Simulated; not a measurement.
# Is HfMoN2 (HfN-MoN rocksalt ordered along 001) a stable metal?, part 2 of 2

The plan: relax HfMoN2 (HfN-MoN rocksalt ordered along 001), check its phonons, and, if the lattice is stable, compute its Eliashberg function and ρ(T).

DFT PBE, scalar-relativistic, plane waves, PAW.

So far. Step 3 (Relaxation): The largest force is now zero by symmetry and the largest stress component 0.023 GPa. Step 4 (Relaxing tightly for phonons): The largest force is now zero by symmetry and the largest stress component 0.0049 GPa, small enough for phonons. The relaxed cell has a = 3.141, c = 4.462 Å (conventional setting).

The structure was built from a prototype and need not be the compound's stable phase.

## 5. Phonons: q 2×2×2, k 6×6×4

Couplings are defined for a stable lattice alone, so phonons come first.

input.yaml reads:

```yaml
crystal:
  lattice:
    - [2.2208072804, 2.2208072804, 0.0]
    - [-2.2208072804, 2.2208072804, 0.0]
    - [0.0, 0.0, 4.4616341983]
  atoms:
    - { symbol: Hf, position: [0.0, 0.0, 0.0] }
    - { symbol: "N", position: [0.5, 0.5, 0.0] }
    - { symbol: Mo, position: [0.5, 0.5, 0.5] }
    - { symbol: "N", position: [0.0, 0.0, 0.5] }
kpoints:
  mp_grid: { grid: [6, 6, 4] }
hamiltonian:
  xc: pbe
scf:
  occupations: { method: methfessel_paxton, width: 0.2 }
output:
  eigenvalues: true
phonons:
  method: dfpt
  qmesh: [2, 2, 2]
  temperatures: { t_max: 1000, t_step: 50 }
  qpath:
    path:
      - [[0.0, 0.0, 0.0], [0.0, 0.5, 0.0], [0.5, 0.5, 0.0], [0.0, 0.0, 0.0], [0.0, 0.0, 0.5], [0.0, 0.5, 0.5], [0.5, 0.5, 0.5], [0.0, 0.0, 0.5]]
      - [[0.0, 0.5, 0.0], [0.0, 0.5, 0.5]]
      - [[0.5, 0.5, 0.0], [0.5, 0.5, 0.5]]
    npoints: 10
```

On the command line:

```
$ dft run input.yaml --threads 4 --pin off --max-ram 16384MiB --backend cpu --events-out ev --progress --plain --runs-dir out
```

Numbers of over 12 decimals in the logs are rounded to 6 here.

Output:

```text
[...]
Crystal: 4 atoms, lattice volume = 44.009 Å³
Basis set: ecut = 420 eV, 855 PW (Γ), exchange–correlation on 48×48×60 points (8 copies of the dense FFT grid, shifted against one another)
Bands: 30, of which v1, the nominal top of the filled ones, is band 25 counted from 1 (24 counted from 0)
Symmetry: 16 space group operations
k-points: 30 of 144
[...]
SCF iter   1: F=—  HF=-21448.848492 eV  |F-HF|=—  |Δ(HF+E_count)|=         —  Δρ=9.81e-3  dr2=2.92e-2  ethr=1.77e-3  ⟨swp⟩=5.0  Hψ=3037  notcnv=0
[...]
SCF iter  11: F=-21448.842346 eV  HF=-21448.842346 eV  |F-HF|=7.28e-12  |Δ(HF+E_count)|=    0.00e0  S|Δr|=    0.00e0  Δρ=4.77e-8  dr2=6.15e-13  ethr=1.00e-12  ⟨swp⟩=5.6  Hψ=3917  notcnv=0
SCF 1 converged in 11 iterations: F = -21448.842346 eV  dr2 = 6.15e-13
[...]
SCF iter   1: F=—  HF=-21448.842348 eV  |F-HF|=—  |Δ(HF+E_count)|=         —  Δρ=5.29e-7  dr2=8.98e-11  ethr=1.84e-8  ⟨swp⟩=3.6  Hψ=5729  notcnv=0
eigensolver tolerance schedule: the retry pair's looser diagonalisation over-reported the residual by 102306.78 of it (diagonalisation noise at 1.54 of the residual, at the tolerance the schedule requests for it); recorded, not acted on — ethr = c·dr2/N_el stays at c = 1.0e-1
[...]
SCF iter   2: F=—  HF=-21448.842346 eV  |F-HF|=—  |Δ(HF+E_count)|=   2.35e-6  S|Δr|=    0.00e0  Δρ=2.85e-7  dr2=2.56e-11  ethr=1.00e-12  ⟨swp⟩=3.1  Hψ=2338  notcnv=0
SCF iter   3: F=-21448.842346 eV  HF=-21448.842346 eV  |F-HF|=1.82e-11  |Δ(HF+E_count)|=  3.64e-12  S|Δr|=    0.00e0  Δρ=1.80e-7  dr2=9.53e-12  ethr=1.00e-12  ⟨swp⟩=4.5  Hψ=2410  notcnv=0
SCF 2 converged in 3 iterations: F = -21448.842346 eV  dr2 = 9.53e-12
phonons: the bands overlap, so this run is a metal and interpolates without the dipole-dipole term. If the crystal is really an insulator or semiconductor, its LO-TO splitting is missing
NSCF: frozen V_eff on 30 k-points
[...]
DFPT response loops at q = (0, 0, 0) (fractional): preconditioner auto → Kerker (q_TF=auto, 2.787 Å⁻¹) (partly filled bands, converged f_vac=0.000); β = 1.00, the filter's whole step (`scf.mixing.beta` (0.50) is not read by the response loops under this deck's `scf.mixing.preconditioner`; to damp them name `kerker` or `kerker_dos`, under which they read `scf.mixing.beta`, and type it under 1.00, their step now; both keys bind the ground state too); Broyden in place of MSR1
[...]
SCF converged after 11 iterations
Stability not checked: this state was not tested for a lower state beside it, because cold or Methfessel-Paxton smearing, or corrected tetrahedra, fill the levels in a way that the test cannot read (fill_not_monotonic; see scf.lower_state_search)
Free energy (F): -21448.842346 eV
[...]
Internal energy: -21448.826281 eV  (E = F + TS)
E sigma→0 (E₀):  -21448.838330 eV
Entropy (-TS):   -0.016065 eV (-4.016 meV/atom)
Fermi energy:    21.982989 eV
[...]
--- Band table (eV; the first three rows and the last of 30) ---
  k-point 0: bands = [... 21 lower, 19.2041, 19.2381, 19.2381, 20.3572, 20.3572, 20.8823, 21.6259, 22.0154, ... 1 higher]
  k-point 1: bands = [... 21 lower, 18.2803, 18.5487, 18.5487, 20.3498, 21.5780, 21.5780, 21.6939, 23.5548, ... 1 higher]
  k-point 2: bands = [... 21 lower, 18.1747, 18.1747, 18.2189, 19.7008, 21.7663, 22.6534, 22.6534, 24.2353, ... 1 higher]
  k-point 29: bands = [... 21 lower, 16.5143, 16.5143, 21.5958, 21.5958, 23.4287, 23.4287, 23.4838, 24.1720, ... 1 higher]
--- Phonons (Γ-DFPT): 8 representative perturbations + reference (Σ response iterations 24) ---
  ASR residual: 3.414e-4 → 0.000e0 eV/Å²; symmetrization residual: 3.857e-6 eV/Å²
  ASR residual per site (eV/Å²): 2.18e-4 1.40e-4 2.52e-5 3.41e-4
  Γ frequencies (cm⁻¹): -107.79 0.00 0.00 0.00 69.72 69.72 305.51 305.51 341.64 460.29 486.90 486.90
--- Phonons (arbitrary-q DFPT): 6 irreducible q on the 2×2×2 mesh ---
  q = [0.0000, 0.0000, 0.0000] (star 1, of the zone-centre solve; hermiticity 5.87e-7, symmetrization 1.24e-12): -107.79 -0.00 0.00 0.00 69.72 69.72 305.51 305.51 341.64 460.29 486.90 486.90
  q = [0.0000, 0.0000, -0.5000] (star 1, 8 solved perturbations in 276 linear systems a pass and spin channel, the states on 39 of 144 k-point pairs; hermiticity 4.13e-7, symmetrization 8.94e-11): 61.76 61.76 121.26 124.58 124.58 157.16 190.05 190.05 474.40 474.40 555.56 558.33
[...]
sum rule: each row above includes the acoustic sum rule's correction from the zone centre's row sums; it moved no ω² by more than (2.57 cm⁻¹)²
  mesh force constants: q→R imaginary residual 5.47e-18; ASR residual 3.414e-4 → 0.000e0 eV/Å²; symmetrization residual 3.553e-15 eV/Å²
  interpolated dispersion: 93 rows × 12 modes
  density of states and harmonic sums: on the 20×20×14 q-mesh, interpolated from the force constants of a 2×2×2 supercell (no non-analytic term)
  largest difference from the sums on the solved wave vectors: F 7.58e-2 eV, S 1.09e-4 and C_V 3.53e-5 eV/K
  zero-point energy: 0.205679 eV/cell   skipped modes (ω ≤ 0): 705, of them read as no rigid motion or as one in doubt: 702 (1.379e0 modes/cell left out, lowest -434.39 cm⁻¹)   left out of the sums: 1.15e-1 of the cell's modes: C_V's classical limit lies that fraction below 3 k_B per atom; for a crystal, a wire or a layer, F and S can be off by more, and a phonons.interpolated_qmesh denser along its periods is the remedy for the sampling
```

Wall time 70 s (4 threads of Arm Neoverse V2, shared host); peak memory 0.59 GiB; 4.4 min of CPU time.

This step gave:

```
share of imaginary modes in the plain interpolation between solved wavevectors : 0.1145
highest frequency, solved or plainly interpolated                              : 577.8 cm⁻¹
```

Solved on the 2×2×2 mesh alone; all other wavevectors are interpolated. Phonon branches along the path, in cm⁻¹:

```tsv
point	branch 1	branch 2	branch 3	branch 4	branch 9	branch 10	branch 11	branch 12
Γ	-108	0	0	0	342	460	487	487
halfway	-54	94	103	104	414	446	517	529
X	32	116	124	127	450	503	546	570
halfway	-295	-287	48	139	435	440	524	536
M	-432	-432	51	118	431	450	500	500
halfway	-219	-182	9	124	424	444	522	530
Γ	-108	0	0	0	342	460	487	487
halfway	48	48	90	99	454	481	481	512
Z	62	62	121	125	474	474	556	558
halfway	96	98	113	131	512	521	535	552
R	81	97	111	145	522	546	550	566
halfway	-296	-290	120	140	505	513	530	562
A	-434	-434	125	161	456	456	546	578
halfway	-206	-202	121	126	509	516	532	557
Z	62	62	121	125	474	474	556	558
jump to X	32	116	124	127	450	503	546	570
halfway	83	112	114	143	452	498	548	568
R	81	97	111	145	522	546	550	566
jump to M	-432	-432	51	118	431	450	500	500
halfway	-432	-432	103	149	479	479	498	508
A	-434	-434	125	161	456	456	546	578
```

Lowest modes at the softest wavevector of the mesh. The modes at q = (0.500, 0.500, 0.500) (shares of kinetic energy by element, %) (negative means imaginary):

```tsv
mode	frequency (cm⁻¹)	Hf %	N %	Mo %
1	-434.4	0	45	55
2	-434.4	0	45	55
3	125.0	100	0	0
4	160.6	97	3	0
5	160.6	97	3	0
6	164.9	0	0	100
```

Displacements in mode 2 (-434.4 cm⁻¹), the largest set to 1, in the home cell:
```
Hf1  0.00  0.00  0.00
N2   0.00  0.00  0.00
Mo3  0.03 -0.43  0.00
N4  -0.08 -1.00  0.00
```

Displacements in mode 3 (125.0 cm⁻¹), the largest set to 1, in the home cell:
```
Hf1 0.00 0.00 1.00
N2  0.00 0.00 0.00
Mo3 0.00 0.00 0.00
N4  0.00 0.00 0.00
```

Among the solved wavevectors the lowest mode, translations apart, is -434 cm⁻¹, imaginary.

## 6. Phonons: q 2×2×2, k 8×8×6

An imaginary mode on so few k-points may come from the sampling, so the phonons are repeated with another k mesh.

input.yaml: that of step 5 with these lines changed.

```diff
@@ -11,3 +11,3 @@
 kpoints:
-  mp_grid: { grid: [6, 6, 4] }
+  mp_grid: { grid: [8, 8, 6] }
 hamiltonian:
```

The mesh is denser.

Output:

```text
[...]
Crystal: 4 atoms, lattice volume = 44.009 Å³
Basis set: ecut = 420 eV, 855 PW (Γ), exchange–correlation on 48×48×60 points (8 copies of the dense FFT grid, shifted against one another)
Bands: 30, of which v1, the nominal top of the filled ones, is band 25 counted from 1 (24 counted from 0)
Symmetry: 16 space group operations
k-points: 60 of 384
[...]
SCF iter   1: F=—  HF=-21448.837294 eV  |F-HF|=—  |Δ(HF+E_count)|=         —  Δρ=5.65e-3  dr2=9.72e-3  ethr=1.77e-3  ⟨swp⟩=5.0  Hψ=6076  notcnv=0
[...]
SCF iter  10: F=-21448.836885 eV  HF=-21448.836885 eV  |F-HF|=3.64e-12  |Δ(HF+E_count)|=  1.82e-11  S|Δr|=    0.00e0  Δρ=1.04e-7  dr2=4.69e-12  ethr=1.00e-12  ⟨swp⟩=5.7  Hψ=8251  notcnv=0
SCF 1 converged in 10 iterations: F = -21448.836885 eV  dr2 = 4.69e-12
[...]
SCF iter   3: F=-21448.836885 eV  HF=-21448.836885 eV  |F-HF|=1.09e-11  |Δ(HF+E_count)|=  3.64e-12  S|Δr|=    0.00e0  Δρ=1.79e-7  dr2=9.38e-12  ethr=1.00e-12  ⟨swp⟩=4.3  Hψ=4580  notcnv=0
SCF 2 converged in 3 iterations: F = -21448.836885 eV  dr2 = 9.38e-12
[...]
SCF converged after 10 iterations
[...]
Free energy (F): -21448.836885 eV
[...]
Internal energy: -21448.822535 eV  (E = F + TS)
E sigma→0 (E₀):  -21448.833297 eV
Entropy (-TS):   -0.014350 eV (-3.587 meV/atom)
Fermi energy:    22.058998 eV
[...]
--- Band table (eV; the first three rows and the last of 60) ---
  k-point 0: bands = [... 21 lower, 19.2300, 19.2441, 19.2441, 20.3767, 20.3767, 20.8561, 21.6171, 22.0435, ... 1 higher]
  k-point 1: bands = [... 21 lower, 18.3579, 18.8146, 18.8146, 20.5966, 21.0573, 21.0573, 21.6507, 23.0704, ... 1 higher]
  k-point 2: bands = [... 21 lower, 18.2218, 18.3626, 18.3626, 20.0263, 21.7211, 22.1166, 22.1166, 23.9294, ... 1 higher]
  k-point 59: bands = [... 21 lower, 16.5198, 16.5198, 21.6122, 21.6122, 23.4241, 23.4241, 23.4723, 24.1684, ... 1 higher]
[...]
ASR residual: 3.283e-4 → 0.000e0 eV/Å²; symmetrization residual: 4.697e-6 eV/Å²
  ASR residual per site (eV/Å²): 2.14e-4 1.01e-4 3.05e-5 3.28e-4
[...]
--- Phonons (arbitrary-q DFPT): 6 irreducible q on the 2×2×2 mesh ---
[...]
interpolated dispersion: 93 rows × 12 modes
[...]
```

Elapsed: 2.4 min, on 4 threads; peak memory 0.85 GiB.

Numbers from this step:

```
share of imaginary modes in the plain interpolation between solved wavevectors : 0.153
highest frequency, solved or plainly interpolated                              : 564.0 cm⁻¹
```

Solved on the 2×2×2 mesh alone; all other wavevectors are interpolated. Phonon branches along the path, in cm⁻¹:

```tsv
point	branch 1	branch 2	branch 3	branch 4	branch 9	branch 10	branch 11	branch 12
Γ	-125	-35	-35	0	366	452	472	472
halfway	-108	-77	45	88	374	436	507	512
X	-154	-31	65	107	462	466	541	552
halfway	-311	-293	23	121	410	436	520	525
M	-422	-422	35	91	420	453	498	498
halfway	-236	-218	-48	105	402	437	512	520
Γ	-125	-35	-35	0	366	452	472	472
halfway	24	24	63	76	456	461	461	500
Z	45	45	111	111	450	450	541	545
halfway	-66	89	111	117	494	506	520	539
R	-142	100	110	112	503	532	538	564
halfway	-304	-281	105	120	510	520	520	539
A	-414	-414	104	109	481	481	539	543
halfway	-218	-210	109	125	504	512	520	538
Z	45	45	111	111	450	450	541	545
jump to X	-154	-31	65	107	462	466	541	552
halfway	-148	90	94	104	441	473	540	557
R	-142	100	110	112	503	532	538	564
jump to M	-422	-422	35	91	420	453	498	498
halfway	-418	-418	85	111	482	490	490	498
A	-414	-414	104	109	481	481	539	543
```

Lowest modes at the softest wavevector of the mesh. The modes at q = (0.500, 0.500, 0.000) (shares of kinetic energy by element, %) (negative means imaginary):

```tsv
mode	frequency (cm⁻¹)	Hf %	N %	Mo %
1	-421.9	0	34	65
2	-421.9	0	34	65
3	34.8	94	6	0
4	90.7	0	10	90
5	156.5	97	2	1
6	156.5	97	2	1
```

Displacements in mode 1 (-421.9 cm⁻¹), the largest set to 1, in the home cell:
```
Hf1  0.00  0.03  0.00
N2   0.00  0.11  0.00
Mo3  0.00 -0.53  0.00
N4   0.00 -1.00  0.00
```

Displacements in mode 5 (156.5 cm⁻¹), the largest set to 1, in the home cell:
```
Hf1  0.81  1.00  0.00
N2  -0.45  0.56  0.00
Mo3 -0.10  0.12  0.00
N4  -0.04 -0.05  0.00
```

The modes has structure finer than the step of the table below, so its rows give means over 50 cm⁻¹, whole bins alone (the curve runs from -429 to 590 cm⁻¹). Peaks (cm⁻¹: height): Hf 102.8: 0.0367, 166.9: 0.0242; Mo -153.6: 0.00654, 128.4: 0.0261, 372.0: 0.00366; N 391.2: 0.0225, 513.0: 0.0554.

Phonopy on the run's constants, 19x19x13 mesh, Gaussian sigma 7.3 cm⁻¹. Table of modes by wavenumber; means over each step; values in 1/cm⁻¹/cell:

```tsv
wavenumber (cm⁻¹)	Hf	Mo	N
-400	2.2e-6	0.00177	9.1e-4
-350	4.4e-6	0.00244	9.8e-4
-300	9.5e-6	0.00301	8.6e-4
-250	1.2e-5	0.00377	7.3e-4
-200	2.4e-5	0.00435	5.2e-4
-150	8.6e-5	0.00581	3.8e-4
-100	4.6e-4	0.00472	3.3e-4
-50	0.00137	0.00244	2.8e-4
0	0.00122	0.00120	1.5e-4
50	0.00685	0.00341	5.8e-4
100	0.0248	0.0115	0.00108
150	0.0193	0.00962	6.9e-4
200	0.00426	4.2e-5	1.4e-4
250	1.9e-5	3.8e-5	0.00177
300	2.3e-5	1.4e-4	0.00355
350	2.9e-4	0.00231	0.0135
400	2.4e-4	0.00226	0.0202
450	2.8e-4	9.6e-4	0.0173
500	6.4e-4	2.2e-4	0.0399
550	9.5e-5	1.8e-5	0.0161
```

No LO-TO term; unit eigenvectors of the mass-weighted matrix. The modes at Γ (shares of kinetic energy by element, %) (negative means imaginary):

```tsv
mode	frequency (cm⁻¹)	symmetry	Hf %	N %	Mo %
1	-124.8	A2u	30	16	54
2	-35.1	Eu	30	5	65
3	-35.1	Eu	30	5	65
4	0.0	unnamed	59	9	32
5	0.0	unnamed	59	9	32
6	0.0	unnamed	59	9	32
7	258.0	Eu	3	94	3
8	258.0	Eu	3	94	3
9	365.5	A2u	9	90	0
10	452.3	A2u	2	85	14
11	471.6	Eu	8	92	0
12	471.6	Eu	8	92	0
```

Displacements in mode 1 (-124.8 cm⁻¹), the largest set to 1:
```
Hf1  0.00  0.00 -0.52
N2   0.00  0.00  1.00
Mo3  0.00  0.00  0.95
N4   0.00  0.00 -0.90
```

Displacements in mode 12 (471.6 cm⁻¹), the largest set to 1:
```
Hf1  0.00 -0.08  0.00
N2   0.00  1.00  0.00
Mo3  0.00  0.03  0.00
N4   0.00 -0.13  0.00
```

Among the solved wavevectors the lowest mode, translations apart, is -422 cm⁻¹, imaginary.

## 7. Phonons by linear response: Fermi–Dirac smearing of 0.3 eV

The phonons are repeated on the same meshes with a wide Fermi–Dirac smearing, to see whether the soft mode comes from sharp features of the Fermi surface.

input.yaml: that of step 6 with these lines changed.

```diff
@@ -15,3 +15,3 @@
 scf:
-  occupations: { method: methfessel_paxton, width: 0.2 }
+  occupations: { method: fermi_dirac, width: 0.3 }
 output:
```

Output:

```text
band count auto-derived: 33 (N_el = 50.0; filled up to band 25; 30 by the electrons, moments and atoms)
[...]
Crystal: 4 atoms, lattice volume = 44.009 Å³
Basis set: ecut = 420 eV, 855 PW (Γ), exchange–correlation on 48×48×60 points (8 copies of the dense FFT grid, shifted against one another)
Bands: 33, of which v1, the nominal top of the filled ones, is band 25 counted from 1 (24 counted from 0)
Symmetry: 16 space group operations
k-points: 60 of 384
[...]
SCF iter   1: F=—  HF=-21449.219349 eV  |F-HF|=—  |Δ(HF+E_count)|=         —  Δρ=5.04e-3  dr2=6.21e-3  ethr=1.77e-3  ⟨swp⟩=5.0  Hψ=6612  notcnv=0
[...]
SCF iter  11: F=-21449.219437 eV  HF=-21449.219437 eV  |F-HF|=3.64e-12  |Δ(HF+E_count)|=  3.64e-12  Δρ=3.81e-8  dr2=7.11e-13  ethr=1.00e-12  ⟨swp⟩=5.0  Hψ=7867  notcnv=0
SCF 1 converged in 11 iterations: F = -21449.219437 eV  dr2 = 7.11e-13
[...]
SCF iter   8: F=-21449.219437 eV  HF=-21449.219437 eV  |F-HF|=0.00e0  |Δ(HF+E_count)|=  7.28e-12  Δρ=1.71e-8  dr2=1.14e-13  ethr=1.00e-12  ⟨swp⟩=1.0  Hψ=4200  notcnv=0
SCF 2 converged in 8 iterations: F = -21449.219437 eV  dr2 = 1.14e-13
[...]
SCF converged after 11 iterations
Free energy (F): -21449.219437 eV
[...]
Internal energy: -21448.541766 eV  (E = F + TS)
E sigma→0 (E₀):  -21448.880601 eV
Entropy (-TS):   -0.677672 eV (-169.418 meV/atom)
Fermi energy:    22.045871 eV
[...]
--- Band table (eV; the first three rows and the last of 60) ---
  k-point 0: bands = [... 21 lower, 19.2260, 19.2383, 19.2383, 20.3977, 20.3977, 20.8682, 21.6395, 22.0701, ... 4 higher]
  k-point 1: bands = [... 21 lower, 18.3524, 18.8136, 18.8136, 20.6080, 21.0744, 21.0744, 21.6733, 23.0925, ... 4 higher]
  k-point 2: bands = [... 21 lower, 18.2173, 18.3625, 18.3625, 20.0358, 21.7441, 22.1358, 22.1358, 23.9473, ... 4 higher]
  k-point 59: bands = [... 21 lower, 16.5246, 16.5246, 21.6280, 21.6280, 23.4247, 23.4247, 23.4998, 24.1925, ... 4 higher]
[...]
ASR residual: 3.806e-3 → 0.000e0 eV/Å²; symmetrization residual: 3.961e-6 eV/Å²
  ASR residual per site (eV/Å²): 3.81e-3 8.59e-4 3.77e-3 8.69e-4
[...]
--- Phonons (arbitrary-q DFPT): 6 irreducible q on the 2×2×2 mesh ---
[...]
interpolated dispersion: 93 rows × 12 modes
[...]
```

It took 2.5 min on 4 threads; peak memory 0.89 GiB; 9.5 min of CPU time.

Numbers from this step:

- share of imaginary modes in the plain interpolation between solved wavevectors: 0.0748
- highest frequency, solved or plainly interpolated: 564.6 cm⁻¹

Solved on the 2×2×2 mesh alone; all other wavevectors are interpolated. Phonon branches along the path, in cm⁻¹:

```tsv
point	branch 1	branch 2	branch 3	branch 4	branch 9	branch 10	branch 11	branch 12
Γ	-88	0	0	0	386	453	471	471
halfway	-34	85	86	90	408	446	510	519
X	47	109	111	116	478	492	548	564
halfway	-135	-134	49	106	428	443	525	533
M	-240	-240	48	64	426	449	501	501
halfway	-104	-24	28	96	421	445	518	526
Γ	-88	0	0	0	386	453	471	471
halfway	36	36	78	78	467	467	467	498
Z	49	49	108	108	463	463	537	547
halfway	92	94	122	134	503	512	522	544
R	75	106	125	152	511	536	544	565
halfway	-122	-114	122	137	517	520	525	550
A	-228	-228	122	141	490	490	532	557
halfway	-68	46	122	130	510	519	521	546
Z	49	49	108	108	463	463	537	547
jump to X	47	109	111	116	478	492	548	564
halfway	75	109	117	137	465	488	546	564
R	75	106	125	152	511	536	544	565
jump to M	-240	-240	48	64	426	449	501	501
halfway	-234	-234	100	118	490	495	495	495
A	-228	-228	122	141	490	490	532	557
```

Lowest modes at the softest wavevector of the mesh. The modes at q = (0.500, 0.500, 0.000) (shares of kinetic energy by element, %) (negative means imaginary):

```tsv
mode	frequency (cm⁻¹)	Hf %	N %	Mo %
1	-240.2	0	24	76
2	-240.2	0	24	76
3	48.3	94	6	0
4	64.3	0	10	90
5	155.8	97	3	0
6	155.8	97	3	0
```

Displacements in mode 2 (-240.2 cm⁻¹), the largest set to 1, in the home cell:
```
Hf1  0.00  0.03  0.00
N2   0.00  0.10  0.00
Mo3 -0.02 -0.69  0.00
N4   0.03 -1.00  0.00
```

Displacements in mode 6 (155.8 cm⁻¹), the largest set to 1, in the home cell:
```
Hf1  0.08  1.00  0.00
N2  -0.05  0.58  0.00
Mo3 -0.01  0.10  0.00
N4   0.00 -0.03  0.00
```

Among the solved wavevectors the lowest mode, translations apart, is -240 cm⁻¹, imaginary.

## 8. What came out

```yaml
phonon_run_of_the_rows_without_a_label_of_their_own: PBE, q 2×2×2, k 8×8×6
softest_mode_on_the_q_mesh: -422 cm⁻¹ at q = (0.5, 0.5, 0)
highest_frequency_solved_or_plainly_interpolated: 564 cm⁻¹
```

**Reading.** The lattice is dynamically unstable at this level: a mode at q = (0.5, 0.5, 0) is imaginary, 422i cm⁻¹, so no harmonic coupling constant or resistivity is defined for this structure. These meshes are coarse, and single modes of a metal can move by tens of cm⁻¹ with the k mesh. Spin–orbit coupling, left out here, matters for Hf. The phonon runs are not spin-polarised. The structure was built by hand as an ordered model, and its stability against other phases was not tested.

[Logs are printed without paths, hosts, clocks, repeated set-up lines and the standing remarks that a program may print on its own settings, such as how far it seeks lower states.]

[Hosts, paths, dates, database ids (printed as entryN), source tags and the programs' standing remarks are cut or masked in the printed files.]
